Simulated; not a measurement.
# The 1T-GeClBr bilayer (AA) between two gates, part 2 of 3

How do the bands of the 1T-GeClBr bilayer (AA) follow a displacement field between two gates?

Plane-wave DFT, r2SCAN-D4, built-in PAW.

So far, gap on the k-mesh (eV): step 2 (relaxation) 2.60.

### 3. Gated layer, displacement field 0

The slab is cut off from its images along the normal. Two sheets of opposite charge stand for the gates, so the stack stays neutral in a displacement field; barriers ahead of the sheets keep electrons from leaking to them. The uncharged case sets the zero.

The cell differs from the one that the last finished run ended in (c 48.019 → 47.787 Å).

The input, input.yaml:

```yaml
crystal:
  lattice:
    - [3.9569427701, 0.0, 0.0]
    - [-1.978471385, 3.4268129602, 0.0]
    - [0.0, 0.0, 47.7869944595]
  atoms:
    - { symbol: Br, position: [0.6666666667, 0.3333333333, 0.402829268] }
    - { symbol: Ge, position: [0.0, 0.0, 0.43745346] }
    - { symbol: Cl, position: [0.3333333333, 0.6666666667, 0.4676564155] }
    - { symbol: Br, position: [0.6666666667, 0.3333333333, 0.5323344003] }
    - { symbol: Ge, position: [0.0, 0.0, 0.5669239966] }
    - { symbol: Cl, position: [0.3333333333, 0.6666666667, 0.597170732] }
  periodic: [true, true, false]
  symmetry: { detect: true }
kpoints:
  mp_grid: { grid: [30, 30, 1] }
  band_path:
    path: [[0, 0, 0], [0.5, 0, 0], [0.33333333, 0.33333333, 0], [0, 0, 0]]
    npoints: 16
hamiltonian:
  xc: r2scan
  dispersion: d4
scf:
  occupations: { method: fermi_dirac, width: 0.05 }
  convergence: { dr2_threshold: 1.0e-10 }
output:
  forces: true
  eigenvalues: true
  dos: { projected: true, e_range: [-3, 3], de: 0.01 }
  write_potential: true
  write_density: true
  volumetric_format: npy
  elf: true
external_charges:
  - { charge: 0, barrier: 10, axis: 3, height: 31.537, sigma: 0.25 }
  - { charge: 0, barrier: 10, axis: 3, height: 16.25, sigma: 0.25 }
```

Run with:

```sh
dft run input.yaml --threads 4 --pin off --max-ram 12288MiB --backend cpu --events-out ev --progress --plain --runs-dir out
```

Numbers of over 12 decimals in the logs are rounded to 6 here.

Output:

```text
[...]
Crystal: 6 atoms, lattice volume = 647.977 Å³
Basis set: ecut = 500 eV, 16417 PW (Γ), exchange–correlation on 120×120×1440 points (64 copies of the dense FFT grid, shifted against one another)
Bands: 34, of which v1, the nominal top of the filled ones, is band 28 counted from 1 (27 counted from 0)
Symmetry: 6 space group operations
[...]
k-points: 91 of 900 (time reversal used)
[...]
SCF iter   1: F=—  HF=-16363.011910 eV  |F-HF|=—  |Δ(HF+E_count)|=         —  Δρ=2.14e-3  dr2=3.90e-2  dr2_τ=9.59e-3  ethr=1.77e-3  ⟨swp⟩=17.2  Hψ=23953  notcnv=0
[...]
SCF iter  12: F=-16363.029423 eV  HF=-16363.029423 eV  |F-HF|=6.69e-10  |Δ(HF+E_count)|=  5.35e-10  Δρ=5.41e-8  dr2=2.23e-11  dr2_τ=1.11e-12  ethr=1.00e-12  ⟨swp⟩=19.5  Hψ=26886  notcnv=0
SCF 1 converged in 12 iterations: F = -16363.029423 eV  dr2 = 2.23e-11
[...]
NSCF: frozen V_eff on 49 k-points
[...]
SCF converged after 12 iterations
Free energy (F): -16363.029423 eV
[...]
Internal energy: -16363.029423 eV  (E = F + TS)
E sigma→0 (E₀):  -16363.029423 eV
Fermi energy:    -5.447925 eV
[...]
--- Forces (eV/Å), atoms and charges each counted from 1 ---
  atom   1  Br     0.00000000     0.00000000     0.01677791
  atom   2  Ge     0.00000000     0.00000000     0.00190991
  atom   3  Cl    -0.00000000    -0.00000000     0.00058445
  atom   4  Br     0.00000000     0.00000000    -0.00004590
  atom   5  Ge     0.00000000     0.00000000    -0.00254710
  atom   6  Cl    -0.00000000    -0.00000000    -0.00850363
  external charge   1     0.00000000     0.00000000     0.01107846
  external charge   2     0.00000000     0.00000000    -0.01925732
  max |Σ_I F_I| component, the external charges' with the atoms': 3.21e-6 eV/Å
--- Band table (eV; the first three rows and the last of 91) ---
  k-point 0: bands = [... 24 lower, -8.0984, -8.0984, -7.7222, -7.1472, -4.2425, -3.9273, -3.0462, -3.0462, ... 2 higher]
  k-point 1: bands = [... 24 lower, -8.1497, -8.1010, -7.6554, -7.1247, -4.2010, -3.8880, -3.0533, -3.0334, ... 2 higher]
  k-point 2: bands = [... 24 lower, -8.2588, -8.1089, -7.5179, -7.0685, -4.0867, -3.7792, -3.0702, -2.9960, ... 2 higher]
  k-point 90: bands = [... 24 lower, -8.6360, -8.5197, -7.2009, -6.8457, -2.5692, -2.3542, -2.1200, -1.9388, ... 2 higher]
```

Elapsed: 3.1 min, on 4 threads of Arm Neoverse V1, shared host; peak memory 3.2 GiB; 12 min of CPU time.

Numbers from this step:

```
gap along the path                                                                  : 2.601 eV
smallest direct gap along the path                                                  : 2.905 eV
gap, the smaller of path and mesh                                                   : 2.601 eV
potential beyond the upper barrier and gate, less the barrier, from the Fermi level : 5.744 eV
```

Running mean over a fixed 2.5 Å (it still follows the layers) of the planar mean; beyond a gate it holds the 10 eV model barrier. Electron's electrostatic potential energy less the Fermi level against z:

```
z (Å)  electron's electrostatic potential energy less the Fermi level (eV)
    4                                                                 15.2
    5                                                                 15.2
    6                                                                 15.2
    7                                                                 15.2
    8                                                                 15.2
    9                                                                 15.2
   10                                                                 15.2
   11                                                                 15.2
   12                                                                 15.2
   13                                                                 15.2
   14                                                                 15.2
   15                                                                 14.7
   16                                                                 11.1
   17                                                                 6.99
   18                                                                 1.80
   19                                                                -2.17
   20                                                                -5.23
   21                                                                -4.12
   22                                                                -3.11
   23                                                                0.643
   24                                                                 2.05
   25                                                                -1.37
   26                                                                -4.66
   27                                                                -3.95
   28                                                                -3.45
   29                                                                0.397
   30                                                                 4.18
   31                                                                 8.55
   32                                                                 12.6
   33                                                                 15.6
   34                                                                 15.7
   35                                                                 15.7
   36                                                                 15.7
   37                                                                 15.7
   38                                                                 15.7
   39                                                                 15.7
   40                                                                 15.7
   41                                                                 15.7
   42                                                                 15.7
   43                                                                 15.7
   44                                                                 15.7
```

The density of states has structure finer than the step of the table below, so its rows give means over 0.2 eV, whole bins alone (the curve runs from -3 to 2.38 eV). Peaks (eV: height): -2.95: 14.8, -1.75: 12.6, -1.45: 13.2, 2.37: 7.10.

The density of states by energy, zero at the Fermi level of the run, which the smearing sets inside the gap; means over each step:

energy (eV), density of states (states/eV a cell) and a bar:
```
     -2.8        3.1 #############
     -2.6        0.5 ##
     -2.4        0.0 
     -2.2        1.3 #####
     -2.0        2.7 ###########
     -1.8        7.4 ##############################
     -1.6        3.7 ###############
     -1.4        4.6 ###################
     -1.2        0.0 
     -1.0        0.0 
     -0.8        0.0 
     -0.6        0.0 
     -0.4        0.0 
     -0.2        0.0 
      0.0        0.0 
      0.2        0.0 
      0.4        0.0 
      0.6        0.0 
      0.8        0.0 
      1.0        0.0 
      1.2        0.1 
      1.4        0.2 #
      1.6        0.5 ##
      1.8        1.1 ####
      2.0        2.1 #########
      2.2        3.3 ##############
```

Projected DOS per atom over height of the atomic layer and energy from the Fermi level. Layers: Br Ge Cl Br Ge Cl from below.

Ten even steps from '_' (0.00 states/eV) to '@' (3.96 states/eV), each cell a mean:
```
__++____::__
__--____..__
__..________
____________
____________
____________
____________
____________
____________
____________
____________
____________
____________
____________
____________
______==::--
::..::::..::
--::::..__..
..__..______
____________
______::____
::__..@@__==
```
Columns: height of the atomic layer (Å) from 19.2 to 28.5 (not evenly spaced); rows upwards: energy from the Fermi level (eV) from -2.98 to 2.37.

The electronic bands at the labelled points (eV, zero at the Fermi level of the run, which the smearing sets inside the gap):

```
  point  band 25  band 26  band 27  band 28  band 29  band 30  band 31  band 32
      Γ    -2.65    -2.65    -2.27    -1.70     1.21     1.52     2.40     2.40
halfway    -3.02    -2.79    -1.81    -1.47     1.91     2.28     2.89     2.98
      M    -3.15    -2.95    -2.27    -1.97     2.15     2.47     3.18     3.41
halfway    -3.17    -3.07    -1.90    -1.62     2.67     2.91     3.11     3.37
      K    -3.19    -3.07    -1.75    -1.40     2.88     3.09     3.33     3.51
halfway    -3.05    -2.92    -1.69    -1.41     2.36     2.64     2.68     2.98
      Γ    -2.65    -2.65    -2.27    -1.70     1.21     1.52     2.40     2.40
```

Electrostatic potential energy in the ca plane at fractional y = 0.000, with atoms of Ge within 0.2 Å of it. With pseudopotentials it is smooth inside the atoms' cores, unlike the true potential.

Ten even steps from '0' (-40 eV) to '9' (10 eV), each cell a mean:
```
99999999999988777777763000156777777777630001
99999999999988777777765211467777777777753114
99999999999988777777776655677777777777766556
99999999999988777777777777777777777777777777
99999999999988777776677777777777777766777777
99999999999988777777677777777777777776777777
99999999999988777777777666777777777777776667
99999999999988777777776434567777777777765345
99999999999988777777764100257777777777641002
99999999999988777777762000046777777777620000
```
Columns run along c (16.0 Å, from fractional 0.25 to 0.59 of the cell; values clipped at the 3rd and 97th percentile), rows up along a (4.0 Å). Atoms in or near the plane, at fractional coordinates: Ge at (0.44, 0.00), Ge at (0.57, 0.00).

Valence density in the ca plane at fractional y = 0.000, with atoms of Ge within 0.2 Å of it. It is the smooth field of the valence electrons, not physical close to the nuclei.

Values in e/Å³, 6 rows by 16 columns, each cell a mean:
```
 0  0  0  0  0  0  1  8  0  0  0  0  0  8  1  0
 0  0  0  0  0  0  0  0  0  0  0  0  0  0  0  0
 0  0  0  0  0  0  0  0  0  0  0  0  0  0  0  0
 0  0  0  0  0  0  0  0  0  0  0  0  0  0  0  0
 0  0  0  0  0  0  0  1  0  0  0  0  0  1  0  0
 0  0  0  0  0  0  1 16  0  0  0  0  0 16  1  0
```
Columns run along c (16.0 Å, from fractional 0.29 to 0.62 of the cell), rows up along a (4.0 Å). Atoms in or near the plane, at fractional coordinates: Ge at (0.44, 0.00), Ge at (0.57, 0.00).

ELF in the ca plane at fractional y = 0.000, with atoms of Ge within 0.2 Å of it. It is the smooth field of the valence electrons, not physical close to the nuclei.

Ten even steps from '0' (0.00) to '9' (0.81), each cell a mean:
```
00000000000000001441025410000000014410254100
00000000000001111344454210000001113444542100
00000000000124565334432334200035643344323343
00000000000257898631114687510168986311136886
00000000001368999841026898610279998410268998
00000000001368999741015898610279997410158987
00000000000146787432222466400157874322224665
00000000000012332345543221100013323455432221
00000000000000001453235310000000014532353100
00000000000000002441015410000000024411155200
```
Columns run along c (16.0 Å, from fractional 0.29 to 0.62 of the cell), rows up along a (4.0 Å). Atoms in or near the plane, at fractional coordinates: Ge at (0.44, 0.00), Ge at (0.57, 0.00).

The gap, the smaller of path and mesh, is 2.601 eV.

### 4. Gated layer, displacement field 1.81 V/nm

input.yaml: that of step 3 with these lines changed.

```diff
@@ -28,3 +28,2 @@
   eigenvalues: true
-  dos: { projected: true, e_range: [-3, 3], de: 0.01 }
   write_potential: true
@@ -32,5 +31,6 @@
   volumetric_format: npy
-  elf: true
 external_charges:
   - { charge: 0, barrier: 10, axis: 3, height: 31.537, sigma: 0.25 }
+  - { charge: -0.01356, axis: 3, height: 33.037, sigma: 0.42 }
   - { charge: 0, barrier: 10, axis: 3, height: 16.25, sigma: 0.25 }
+  - { charge: 0.01356, axis: 3, height: 14.75, sigma: 0.42 }
```

Output:

```text
[...]
Crystal: 6 atoms, lattice volume = 647.977 Å³
Basis set: ecut = 500 eV, 16417 PW (Γ), exchange–correlation on 120×120×1440 points (64 copies of the dense FFT grid, shifted against one another)
Bands: 34, of which v1, the nominal top of the filled ones, is band 28 counted from 1 (27 counted from 0)
Symmetry: 6 space group operations
[...]
k-points: 91 of 900 (time reversal used)
[...]
SCF iter   1: F=—  HF=-16363.051896 eV  |F-HF|=—  |Δ(HF+E_count)|=         —  Δρ=3.40e-3  dr2=4.68e-1  dr2_τ=1.38e-2  ethr=1.77e-3  ⟨swp⟩=17.9  Hψ=24825  notcnv=0
[...]
SCF iter  13: F=-16363.010512 eV  HF=-16363.010512 eV  |F-HF|=1.71e-10  |Δ(HF+E_count)|=  4.07e-10  Δρ=4.91e-8  dr2=2.49e-11  dr2_τ=1.42e-12  ethr=1.00e-12  ⟨swp⟩=18.7  Hψ=27145  notcnv=0
SCF 1 converged in 13 iterations: F = -16363.010512 eV  dr2 = 2.49e-11
[...]
SCF converged after 13 iterations
Free energy (F): -16363.010512 eV
[...]
Internal energy: -16363.010512 eV  (E = F + TS)
E sigma→0 (E₀):  -16363.010512 eV
Fermi energy:    -5.466723 eV
[...]
--- Forces (eV/Å), atoms and charges each counted from 1 ---
  atom   1  Br     0.00000000     0.00000000    -0.02221567
  atom   2  Ge     0.00000000     0.00000000     0.08453758
  atom   3  Cl    -0.00000000    -0.00000000    -0.04174602
  atom   4  Br     0.00000000     0.00000000    -0.03937287
  atom   5  Ge     0.00000000     0.00000000     0.08054929
  atom   6  Cl    -0.00000000    -0.00000000    -0.05119461
  external charge   1     0.00000000     0.00000000     0.01022973
  external charge   2     0.00000000     0.00000000    -0.00122704
  external charge   3     0.00000000     0.00000000    -0.02078562
  external charge   4     0.00000000     0.00000000     0.00122650
  max |Σ_I F_I| component, the external charges' with the atoms': 1.27e-6 eV/Å
--- Band table (eV; the first three rows and the last of 91) ---
  k-point 0: bands = [... 24 lower, -7.9884, -7.9884, -7.8359, -7.0716, -4.4088, -3.7970, -3.2149, -3.2149, ... 2 higher]
  k-point 1: bands = [... 24 lower, -8.0519, -7.9906, -7.7664, -7.0444, -4.3675, -3.7576, -3.2225, -3.2020, ... 2 higher]
  k-point 2: bands = [... 24 lower, -8.1720, -7.9976, -7.6426, -6.9761, -4.2536, -3.6494, -3.2391, -3.1646, ... 2 higher]
  k-point 90: bands = [... 24 lower, -8.5186, -8.4285, -7.3564, -6.7263, -2.7140, -2.4924, -2.0855, -2.0162, ... 2 higher]
```

Run time: 3.3 min. Hardware: 4 threads; peak memory 3.2 GiB; 13 min of CPU time.

Numbers from this step:

- gap on the k-mesh: 2.301 eV
- gap along the path: 2.301 eV
- smallest direct gap along the path: 2.663 eV
- gap, the smaller of path and mesh: 2.301 eV
- potential beyond the upper barrier and gate, less the barrier, from the Fermi level: 6.608 eV

The electronic bands at the labelled points (eV, zero at the Fermi level of the run, which the smearing sets inside the gap):

```
  point  band 25  band 26  band 27  band 28  band 29  band 30  band 31  band 32
      Γ    -2.52    -2.52    -2.37    -1.60     1.06     1.67     2.25     2.25
halfway    -2.91    -2.66    -1.95    -1.33     1.77     2.42     2.74     2.84
      M    -3.02    -2.81    -2.40    -1.83     2.00     2.62     3.03     3.29
halfway    -3.05    -2.94    -2.05    -1.46     2.53     2.87     3.14     3.35
      K    -3.05    -2.96    -1.89    -1.26     2.75     2.97     3.38     3.45
halfway    -2.98    -2.79    -1.84    -1.25     2.22     2.50     2.84     2.95
      Γ    -2.52    -2.52    -2.37    -1.60     1.06     1.67     2.25     2.25
```

Force by atom:

```
atom  x (eV/Å)  y (eV/Å)  z (eV/Å)    size
 Br1    0.0000    0.0000   -0.0222  0.0222
 Ge2    0.0000    0.0000    0.0845  0.0845
 Cl3    0.0000    0.0000   -0.0417  0.0417
 Br4    0.0000    0.0000   -0.0394  0.0394
 Ge5    0.0000    0.0000    0.0805  0.0805
 Cl6    0.0000    0.0000   -0.0512  0.0512
```

The gap, the smaller of path and mesh, is 2.301 eV.

### 5. Gated layer, displacement field -1.81 V/nm

input.yaml: that of step 4 with these lines changed.

```diff
@@ -33,4 +33,4 @@
   - { charge: 0, barrier: 10, axis: 3, height: 31.537, sigma: 0.25 }
-  - { charge: -0.01356, axis: 3, height: 33.037, sigma: 0.42 }
+  - { charge: 0.01356, axis: 3, height: 33.037, sigma: 0.42 }
   - { charge: 0, barrier: 10, axis: 3, height: 16.25, sigma: 0.25 }
-  - { charge: 0.01356, axis: 3, height: 14.75, sigma: 0.42 }
+  - { charge: -0.01356, axis: 3, height: 14.75, sigma: 0.42 }
```

Output:

```text
[...]
Crystal: 6 atoms, lattice volume = 647.977 Å³
Basis set: ecut = 500 eV, 16417 PW (Γ), exchange–correlation on 120×120×1440 points (64 copies of the dense FFT grid, shifted against one another)
Bands: 34, of which v1, the nominal top of the filled ones, is band 28 counted from 1 (27 counted from 0)
Symmetry: 6 space group operations
[...]
k-points: 91 of 900 (time reversal used)
[...]
--- Band table (eV; the first three rows and the last of 91) ---
  k-point 0: bands = [... 24 lower, -8.1723, -8.1723, -7.6446, -7.1726, -4.1263, -4.0120, -2.9173, -2.9173, ... 2 higher]
  k-point 1: bands = [... 24 lower, -8.2157, -8.1752, -7.5807, -7.1520, -4.0841, -3.9734, -2.9186, -2.9046, ... 2 higher]
  k-point 2: bands = [... 24 lower, -8.2261, -8.1839, -7.4411, -7.1026, -3.9684, -3.8662, -2.9282, -2.8922, ... 2 higher]
  k-point 90: bands = [... 24 lower, -8.6888, -8.5439, -7.1129, -6.9017, -2.4901, -2.2936, -2.1629, -1.9663, ... 2 higher]
[key lines of the parts left out:]
SCF converged after 13 iterations
Free energy (F): -16363.026590 eV
Fermi energy:    -5.429308 eV
```

Elapsed: 3.3 min, on 4 threads; peak memory 3.2 GiB.

Electronic bands along the path, in eV, zero at the Fermi level of the run, which the smearing sets inside the gap:

```
  point  band 25  band 26  band 27  band 28  band 29  band 30  band 31  band 32
      Γ    -2.74    -2.74    -2.22    -1.74     1.30     1.42     2.51     2.51
halfway    -2.96    -2.89    -1.73    -1.55     1.97     2.21     2.99     3.06
      M    -3.15    -3.04    -2.19    -2.06     2.23     2.38     3.26     3.41
halfway    -3.24    -3.13    -1.79    -1.73     2.79     2.81     3.18     3.28
      K    -3.26    -3.11    -1.68    -1.47     2.94     3.14     3.27     3.46
halfway    -3.12    -2.95    -1.56    -1.54     2.46     2.53     2.77     2.92
      Γ    -2.74    -2.74    -2.22    -1.74     1.30     1.42     2.51     2.51
```

The gap, the smaller of path and mesh, is 2.775 eV.

### 6. Gated layer, displacement field 3.62 V/nm

input.yaml: that of step 5 with these lines changed.

```diff
@@ -33,4 +33,4 @@
   - { charge: 0, barrier: 10, axis: 3, height: 31.537, sigma: 0.25 }
-  - { charge: 0.01356, axis: 3, height: 33.037, sigma: 0.42 }
+  - { charge: -0.027119, axis: 3, height: 33.037, sigma: 0.42 }
   - { charge: 0, barrier: 10, axis: 3, height: 16.25, sigma: 0.25 }
-  - { charge: -0.01356, axis: 3, height: 14.75, sigma: 0.42 }
+  - { charge: 0.027119, axis: 3, height: 14.75, sigma: 0.42 }
```

Output:

```text
[...]
Crystal: 6 atoms, lattice volume = 647.977 Å³
Basis set: ecut = 500 eV, 16417 PW (Γ), exchange–correlation on 120×120×1440 points (64 copies of the dense FFT grid, shifted against one another)
Bands: 34, of which v1, the nominal top of the filled ones, is band 28 counted from 1 (27 counted from 0)
Symmetry: 6 space group operations
[...]
k-points: 91 of 900 (time reversal used)
[...]
--- Band table (eV; the first three rows and the last of 91) ---
  k-point 0: bands = [... 24 lower, -7.9414, -7.8815, -7.8815, -6.9741, -4.5798, -3.6662, -3.3861, -3.3861, ... 2 higher]
  k-point 1: bands = [... 24 lower, -7.9837, -7.8832, -7.8447, -6.9432, -4.5386, -3.6281, -3.3927, -3.3732, ... 2 higher]
  k-point 2: bands = [... 24 lower, -8.0894, -7.8889, -7.7605, -6.8665, -4.4248, -3.5297, -3.3997, -3.3358, ... 2 higher]
  k-point 90: bands = [... 24 lower, -8.3857, -8.3229, -7.5235, -6.5993, -2.8779, -2.6531, -2.2567, -1.8983, ... 2 higher]
[key lines of the parts left out:]
SCF converged after 15 iterations
Free energy (F): -16362.969886 eV
Fermi energy:    -5.487332 eV
```

The job ended after 3.6 min (4 threads; peak memory 3.2 GiB; 14 min of CPU time).

The gap, the smaller of path and mesh, is 1.998 eV.

(Part 2 of 3 ends here.)

[Logs are printed without paths, hosts, clocks, repeated set-up lines and the standing remarks that a program may print on its own settings, such as how far it seeks lower states.]

[Hosts, paths, dates, database ids (printed as entryN), source tags and the programs' standing remarks are cut or masked in the printed files.]

[Maps of the electrostatic potential energy from the program leave out the sawtooth potential of an applied field or a dipole correction, so their vacuum need not be flat; planar profiles and work functions include it.]

[The density of states shown here was stored with 400 of the rows of the run's finer table, so its peaks can read low, often by over a quarter, or be missed, and its means over a window can be off by a tenth or more.]
